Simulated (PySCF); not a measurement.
Gas-phase reaction: Si + F₂ + H = SiHF₂

Energies from PySCF, thermal terms from the rigid-rotor harmonic-oscillator model, ideal gas at 1 bar. † marks an energy on the PBE0/def2-TZVP geometry and frequencies; other levels use their own. MP2 and CCSD(T) freeze the core. Open shells (unrestricted): Si (multiplicity 3, electronic degeneracy 9), H (multiplicity 2), SiHF₂ (multiplicity 2); the rest are closed-shell singlets. Spin-orbit splitting is ignored; it lowers the true energy and changes the entropy of Si. B3LYP is the form with VWN-RPA correlation. SiHF₂: computed as isolated molecules; such fragments, hydroxides, amides, oligomers or adducts are transient or little studied in the gas. MP2 isn't extrapolated to the basis-set limit; its ΔH°(298 K) is -1194.6 kJ in def2-SVP and -1273.2 kJ in def2-TZVPP. CCSD(T) isn't extrapolated to the basis-set limit; its ΔH°(298 K) is -1153.1 kJ in def2-SVP and -1232.0 kJ in def2-TZVPP. The harmonic model lacks anharmonicity and excited electronic states, which grow with temperature; levels with a mode under 35 cm⁻¹ are left out.

```json
[
 {"level": "B3LYP/def2-TZVP†", "ΔE electronic, kJ": "-1260", "ΔH°(298 K), kJ": "-1242", "ΔS°(298 K), J/K": "-213", "ΔG°(2500 K), kJ": "-682"},
 {"level": "BLYP/def2-TZVP†", "ΔE electronic, kJ": "-1223", "ΔH°(298 K), kJ": "-1205", "ΔS°(298 K), J/K": "-213", "ΔG°(2500 K), kJ": "-645"},
 {"level": "CCSD(T)/def2-SVP†", "ΔE electronic, kJ": "-1172", "ΔH°(298 K), kJ": "-1153", "ΔS°(298 K), J/K": "-213", "ΔG°(2500 K), kJ": "-594"},
 {"level": "CCSD(T)/def2-TZVPP†", "ΔE electronic, kJ": "-1251", "ΔH°(298 K), kJ": "-1232", "ΔS°(298 K), J/K": "-213", "ΔG°(2500 K), kJ": "-672"},
 {"level": "HF/def2-TZVP†", "ΔE electronic, kJ": "-1221", "ΔH°(298 K), kJ": "-1203", "ΔS°(298 K), J/K": "-213", "ΔG°(2500 K), kJ": "-643"},
 {"level": "MP2/def2-SVP†", "ΔE electronic, kJ": "-1213", "ΔH°(298 K), kJ": "-1195", "ΔS°(298 K), J/K": "-213", "ΔG°(2500 K), kJ": "-635"},
 {"level": "PBE0/def2-QZVP†", "ΔE electronic, kJ": "-1265", "ΔH°(298 K), kJ": "-1246", "ΔS°(298 K), J/K": "-213", "ΔG°(2500 K), kJ": "-687"},
 {"level": "PBE0/def2-SVP†", "ΔE electronic, kJ": "-1209", "ΔH°(298 K), kJ": "-1190", "ΔS°(298 K), J/K": "-213", "ΔG°(2500 K), kJ": "-631"},
 {"level": "PBE0/def2-TZVP", "ΔE electronic, kJ": "-1256", "ΔH°(298 K), kJ": "-1238", "ΔS°(298 K), J/K": "-213", "ΔG°(2500 K), kJ": "-678"},
 {"level": "LDA/def2-TZVP†", "ΔE electronic, kJ": "-1320", "ΔH°(298 K), kJ": "-1301", "ΔS°(298 K), J/K": "-213", "ΔG°(2500 K), kJ": "-742"},
 {"level": "ωB97M-V/def2-TZVP†", "ΔE electronic, kJ": "-1268", "ΔH°(298 K), kJ": "-1250", "ΔS°(298 K), J/K": "-213", "ΔG°(2500 K), kJ": "-690"}
]
```
ΔH° is lowest at LDA/def2-TZVP† and highest at CCSD(T)/def2-SVP†. No reference value is set beside these.
